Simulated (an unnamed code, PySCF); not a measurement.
Zr(OH)4 (H₄O₄Zr), SMILES [OH][Zr]([OH])([OH])[OH], multiplicity 1. Atoms are numbered in the order given.

```xyz
9

Zr     0.0013    -0.0027     0.0019
O      1.7340    -0.3184    -0.7956
H      2.5912    -0.4757    -1.1903
O      0.2319     0.7186     1.7807
H      0.3471     1.0757     2.6609
O     -0.9859     1.2575    -1.0820
H     -1.4745     1.8819    -1.6177
O     -0.9747    -1.6684     0.1043
H     -1.4585    -2.4924     0.1543
```
Charge 0, spin multiplicity 1.

Geometry: r2SCAN-D4/def2-SVP. The spin state was assumed, not searched. The isomer is the one that the SMILES or the coordinates give; other isomers of the formula were not compared. The def2 effective core potentials stand for the cores of Zr; spin–orbit coupling is left out. The values are those of a single conformer.

Two levels are set side by side: PBE-D3(BJ)/def2-SVP (unnamed code) and r2SCAN-D4/def2-SVP (unnamed code). Each level has its own optimised geometry; the coordinates shown are those of the second. Frequencies come from the Hessian of PySCF at each geometry. Differences are taken from unrounded values.

```csv
quantity,r2SCAN-D4,PBE-D3(BJ),PBE-D3(BJ) minus r2SCAN-D4
mean bond length (Å),1.445,1.452,0.006
bond Zr1–O2 (Å),1.933,1.939,0.006
bond Zr1–O4 (Å),1.933,1.939,0.006
bond Zr1–O6 (Å),1.933,1.939,0.006
bond Zr1–O8 (Å),1.933,1.939,0.006
bond O2–H3 (Å),0.957,0.964,0.007
bond O4–H5 (Å),0.957,0.964,0.007
bond O6–H7 (Å),0.957,0.964,0.007
bond O8–H9 (Å),0.957,0.964,0.007
highest harmonic wavenumber (cm⁻¹),4002,3898,-105
mean harmonic wavenumber (cm⁻¹),1025,986,-39
zero-point energy (kcal/mol),30.77,29.60,-1.17
```
